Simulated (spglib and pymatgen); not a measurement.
Nd$_{2}$P$_{7}$Rh$_{12}$: a form to analyse

The cell below is in an arbitrary setting: basis, origin, orientation and order of atoms are not standard.

```yaml
crystal:
  lattice:
    - [-1.77741, 5.95971, -8.24227]
    - [-3.99212, 2.75102, -8.24055]
    - [-5.65360, 8.63963, 0.07667]
  atoms:
    - { symbol: Nd, position: [0.83834, 0.05871, 0.14145] }
    - { symbol: Nd, position: [0.00630, 0.22408, 0.47478] }
    - { symbol: P, position: [0.46455, 0.50173, 0.52098] }
    - { symbol: P, position: [0.06979, 0.60935, 0.40555] }
    - { symbol: P, position: [0.77485, 0.67344, 0.21068] }
    - { symbol: P, position: [0.92232, 0.64139, 0.80811] }
    - { symbol: P, position: [0.38009, 0.78106, 0.09525] }
    - { symbol: P, position: [0.29284, 0.98374, 0.69269] }
    - { symbol: P, position: [0.55180, 0.29905, 0.92354] }
    - { symbol: Rh, position: [0.29105, 0.33764, 0.18924] }
    - { symbol: Rh, position: [0.06414, 0.24010, 0.91752] }
    - { symbol: Rh, position: [0.78050, 0.04269, 0.69871] }
    - { symbol: Rh, position: [0.55359, 0.94515, 0.42699] }
    - { symbol: Rh, position: [0.82117, 0.63314, 0.65804] }
    - { symbol: Rh, position: [0.23744, 0.77238, 0.74314] }
    - { symbol: Rh, position: [0.72636, 0.45623, 0.25422] }
    - { symbol: Rh, position: [0.11828, 0.82656, 0.36201] }
    - { symbol: Rh, position: [0.60720, 0.51041, 0.87309] }
    - { symbol: Rh, position: [0.43302, 0.28077, 0.54864] }
    - { symbol: Rh, position: [0.02347, 0.64965, 0.95819] }
    - { symbol: Rh, position: [0.41162, 0.00202, 0.06759] }
```

Q: Find the space group, the conventional cell and the occupied Wyckoff positions.

A: Trigonal, point group -3, Pearson symbol hP21; the primitive cell holds 21 atoms. Sites, in one of the equivalent choices of origin:

Space group P-3 (No. 147); a = b = 9.5610 Å, c = 3.8988 Å, α = β = 90.00°, γ = 120.00°

| atom | site | symmetry | x | y | z |
|---|---|---|---|---|---|
| Nd | 2d | 3.. | 0.6667 | 0.3333 | 0.2507 |
| P | 1b | -3.. | 0.0000 | 0.0000 | 0.5000 |
| P | 6g | 1 | 0.1154 | 0.4026 | 0.2449 |
| Rh | 6g | 1 | 0.0650 | 0.6189 | 0.2499 |
| Rh | 6g | 1 | 0.2595 | 0.1094 | 0.2488 |

Coordinates from mp-1220487 of the Materials Project (computed, not measured). By spglib and pymatgen, symprec 0.01 Å.
